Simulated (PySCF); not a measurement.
Gas-phase reaction: AlCl2NH2 + 4 H ⇌ AlH3.NH3 + Cl2

Method: PySCF energies (xtb for GFN2) plus ideal-gas RRHO corrections (1 bar). † marks an energy on the PBE0/def2-TZVP geometry and frequencies; other levels use their own. MP2 and CCSD(T) freeze the core. Open shells (unrestricted): H (multiplicity 2); the rest are closed-shell singlets. GFN2 has no spin-polarisation term. Adducts (AlH3.NH3) have no counterpoise correction, and HF, PBE, BLYP, B3LYP and PBE0 lack dispersion. AlCl2NH2, AlH3.NH3: computed as isolated molecules; such fragments, hydroxides, amides, oligomers or adducts are transient or little studied in the gas. MP2 isn't extrapolated to the basis-set limit. CCSD(T) isn't extrapolated to the basis-set limit.

CCSD(T)/def2-TZVPP† gives ΔH°(298 K) = -405 kJ.

Task: What do MP2/def2-TZVPP†, GFN2-xTB, LDA/def2-TZVP† give?

Result: MP2/def2-TZVPP†: -334 kJ; GFN2-xTB: -718 kJ; LDA/def2-TZVP†: -491 kJ. For scale, ΔH°(298 K) is -405 kJ at this level, -410 kJ at ωB97M-V/def2-TZVP†, and runs from -718 to -178 kJ over the 20 levels computed.
